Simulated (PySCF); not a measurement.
Constitutional and geometric isomers with formula C2H3BO. Gas-phase values, no solvent. One relaxed conformer stands for each flexible species; it need not be the lowest. Strings in code marks are SMILES.

Computed with PBE-D3(BJ)/def2-TZVP in PySCF 2.14.0. Delta-SCF ions had no search for a lower state. Excitations are Tamm–Dancoff values on a coarser integration grid. The basis has no diffuse functions, so Rydberg states are missing or too high.

```
species                             vertical ionisation energy (Delta-SCF) (eV)  S1–T1 gap (TDA) (eV)  HOMO (eV)  S1 oscillator strength
----------------------------------  -------------------------------------------  --------------------  ---------  ----------------------
`BOC#C`                                                                       –                  0.39      -6.64                   0.000
`C=CB=O`                                                                      –                  1.67      -7.53                   0.000
`B1(C=C1)O` (H–O–B–C torsion 180°)                                         9.87                  0.69      -6.25                   0.003
`B1[C@@H]2O[C@H]12`                                                        9.23                  1.41      -5.58                   0.069
`C=C=BO`                                                                   8.00                  0.44      -4.69                   0.000
`C=BC=O`                                                                      –                  0.77      -6.16                   0.000
```
